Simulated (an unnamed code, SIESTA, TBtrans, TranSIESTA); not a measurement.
# Self-consistent current against the zero-bias estimate: molecules between atomic chains

Is it enough to integrate the zero-bias transmission over the bias window, or must the potential be solved again at each voltage?

Set-up. SIESTA 5.4.2 with TranSIESTA and TBtrans: numerical atomic orbitals, PseudoDojo norm-conserving files converted to PSML, energy shift 0.01 Ry unless named, half-infinite leads by self-energies, 300 K. The conductance is the thermal mean of T(E) in units of G0 = 2e²/h for one cell. The bias was raised in steps, each from the density of the step before; the estimate integrates the zero-bias T(E) between Fermi functions at ±V/2. Currents hold both spins. Functional and basis are listed by row.

What came out:

```
row                                         junction        level  relaxed  T(E_F) / channels   G (G0)  bias (V)  current, self-consistent  current, fixed T(E)  ratio
  1  1,5-naphthalenedithiolate between two Ag chains     PBE, DZP   partly               0.41    0.421      1.00                   18.2 μA              36.2 μA  0.503
  2    methylbenzenedithiolate between two Na chains     LDA, DZP       no               0.25    0.262    −0.600                  −3.67 μA             −3.67 μA  0.999
  3             furandithiolate between two C chains  PBEsol, DZP       no               0.23    0.526      1.50                   65.8 μA              55.5 μA   1.19
  4         thiophenedithiolate between two C chains     PBE, DZP       no               0.19    0.372     0.900                   26.3 μA              27.7 μA  0.950
  5    bicyclooctanedithiolate between two Al chains     PBE, DZP       no              0.017   0.0343      1.00                  0.143 μA              1.37 μA  0.104
  6           1,2-ethanediamine between two C chains     PBE, DZP      yes             0.0079   0.0158     0.900                   1.05 μA              1.15 μA  0.917
  7       1,3-diethynylbenzene between two Al chains     PBE, DZP      yes             0.0071   0.0142      1.00                  0.837 μA              1.44 μA  0.582
  8   2,7-naphthalenedithiolate between two C chains     PBE, DZP   partly             0.0042  0.00844     0.700                  0.501 μA             0.520 μA  0.965
  9      cyclohexanedithiolate between two Al chains     LDA, DZP       no             0.0019  0.00357      1.50                  0.129 μA             0.223 μA  0.581
 10        butadienedithiolate between two Ag chains  PBEsol, DZP      yes             3.8e−4  3.77e−4    −0.900                  −54.7 nA             −30.5 nA   1.80
```

What this shows: At the last voltage that each sweep reached, the one shown, the fixed zero-bias T(E) gives the self-consistent current within 10 % for 4 of the 10 junctions; the ratios run from 0.104 to 1.80. It misses most for row 5 (bicyclooctanedithiolate between two Al chains), where the self-consistent current is 0.104 times the estimate. The ratio is under 0.95 in 5 rows and over 1.05 in 2. Plain Ohm's law, I = G V, can be checked by hand: row 1 gives 0.421 × 77.48 µS × 1.00 V = 32.6 μA against 18.2 μA; over all rows the current is 0.0540 to 2.08 times that.

**Limits.** Levels and top voltages differ between rows. No row is spin-polarised. Sweeps over 0.15 electron out of balance at that voltage are left out. Ratios at lower voltages can lie on the other side of 1; relaxations ran at DZP. No spin-orbit coupling; semilocal levels. Transport is coherent: no heating, no vibrations, atoms held under bias. Of the 296 sessions of this class, the number left out whole is 172, for an early edition of the runs, faulty files, no convergence, a gapped lead or one at a band edge, G over 15 % from T(E_F), a Fermi level near vacuum, forces over 9 eV/Å or a relaxation far from its end, over 0.1 electron out of balance, couplings past the next layer or a poor join to the electrodes, a rerun that disagreed, or no guest. 89 sessions, partly the same, have records that are kept apart from joined tables.

Wall times in the study that this comes from, which may hold more runs than are used here (basis DZP), on shared hosts:

| program | run | level | formula | atoms | k-mesh | transverse mesh | hardware | runs | wall time |
| --- | --- | --- | --- | --- | --- | --- | --- | --- | --- |
| SIESTA | SCF | PBE | Ag; C | 3 to 6 | 1×1×2 | 1×1 | 2 MPI ranks of Intel Xeon 6975P-C (Granite Rapids) | 2 | 6.8 to 7.6 s each |
| TranSIESTA | SCF | PBE | Ag5H3C5S; H4C9N | 28 | 1×1×2 | 1×1 | 2 MPI ranks of Intel Xeon 6975P-C (Granite Rapids) | 4 | 36 to 56 s each |
| TBtrans | transmission | PBE | Ag5H3C5S; H4C9N | 28 | 1×1×2 | 1×1 | 2 MPI ranks of Intel Xeon 6975P-C (Granite Rapids) | 7 | 2.5 to 6 s each |
| SIESTA | SCF | LDA | Na | 3 | 1×1×2 | 1×1 | 4 MPI ranks of Arm Neoverse V1 | 1 | 3.3 s |
| TranSIESTA | SCF | LDA | Na10H6C7S2 | 25 | 1×1×2 | 1×1 | 4 MPI ranks of Arm Neoverse V1 | 2 | 22 to 35 s each |
| TBtrans | transmission | LDA | Na10H6C7S2 | 25 | 1×1×2 | 1×1 | 4 MPI ranks of Arm Neoverse V1 | 3 | 1.1 s each |
| SIESTA | SCF | PBEsol | C | 6 | 1×1×2 | 1×1 | 4 MPI ranks of Arm Neoverse V1 | 1 | 4.1 s |
| TranSIESTA | SCF | PBEsol | H2C20S2O | 25 | 1×1×2 | 1×1 | 4 MPI ranks of Arm Neoverse V1 | 2 | 23 to 33 s each |
| TBtrans | transmission | PBEsol | H2C20S2O | 25 | 1×1×2 | 1×1 | 4 MPI ranks of Arm Neoverse V1 | 7 | 3.1 s each |
| SIESTA | SCF | PBE | C; Al | 4 to 6 | 1×1×2 | 1×1 | 2 MPI ranks of Intel Xeon Platinum 8559C (Emerald Rapids) | 2 | 5.1 to 7.9 s each |
| TranSIESTA | SCF | PBE | H2C20S3; Al6H2C5 | 25 to 26 | 1×1×2 | 1×1 | 2 MPI ranks of Intel Xeon Platinum 8559C (Emerald Rapids) | 4 | 23 to 83 s each |
| TBtrans | transmission | PBE | H2C20S3; Al6H2C5 | 25 to 26 | 1×1×2 | 1×1 | 2 MPI ranks of Intel Xeon Platinum 8559C (Emerald Rapids) | 7 | 2.1 to 4.6 s each |
| SIESTA | SCF | PBE | Al | 4 | 1×1×2 | 1×1 | 2 MPI ranks of Arm Neoverse V2 | 1 | 6.8 s |
| TranSIESTA | SCF | PBE | Al6H6C4S | 34 | 1×1×2 | 1×1 | 2 MPI ranks of Arm Neoverse V2 | 2 | 54 to 75 s each |
| TBtrans | transmission | PBE | Al6H6C4S | 34 | 1×1×2 | 1×1 | 2 MPI ranks of Arm Neoverse V2 | 6 | 2.8 s each |
| SIESTA | relaxation | PBE | H4C9N | 28 | 1×1×4 | – | 2 MPI ranks of Intel Xeon 6975P-C (Granite Rapids) | 1 | 6.3 min |
| SIESTA | relaxation | PBE | Al6H2C5 | 26 | 1×1×3 | – | 2 MPI ranks of Intel Xeon Platinum 8559C (Emerald Rapids) | 1 | 21 min |
| SIESTA | SCF | PBE | C | 6 | 1×1×2 | 1×1 | 4 MPI ranks of Arm Neoverse V2 | 1 | 2.6 s |
| TranSIESTA | SCF | PBE | H3C13S | 34 | 1×1×2 | 1×1 | 4 MPI ranks of Arm Neoverse V2 | 2 | 20 to 30 s each |
| TBtrans | transmission | PBE | H3C13S | 34 | 1×1×2 | 1×1 | 4 MPI ranks of Arm Neoverse V2 | 5 | 3.1 to 3.3 s each |
| SIESTA | SCF | LDA | Al | 4 | 1×1×2 | 1×1 | 4 MPI ranks of Arm Neoverse V2 | 1 | 3.4 s |
| TranSIESTA | SCF | LDA | Al6H5C3S | 30 | 1×1×2 | 1×1 | 4 MPI ranks of Arm Neoverse V2 | 2 | 17 to 24 s each |
| TBtrans | transmission | LDA | Al6H5C3S | 30 | 1×1×2 | 1×1 | 4 MPI ranks of Arm Neoverse V2 | 7 | 1.5 s each |
| SIESTA | relaxation | PBEsol | Ag5H2C2S | 20 | 1×1×3 | – | 4 MPI ranks of Arm Neoverse N1 | 1 | 5.9 min |
| SIESTA | SCF | PBEsol | Ag | 3 | 1×1×2 | 1×1 | 4 MPI ranks of Arm Neoverse N1 | 1 | 8.9 s |
| TranSIESTA | SCF | PBEsol | Ag5H2C2S | 20 | 1×1×2 | 1×1 | 4 MPI ranks of Arm Neoverse N1 | 2 | 39 to 71 s each |
| TBtrans | transmission | PBEsol | Ag5H2C2S | 20 | 1×1×2 | 1×1 | 4 MPI ranks of Arm Neoverse N1 | 4 | 2.6 s each |

Each time is that of one step. Some steps read the files of earlier runs, which need not all be listed here.

[Logs are printed without paths, hosts, clocks, repeated set-up lines and the standing remarks that a program may print on its own settings, such as how far it seeks lower states.]
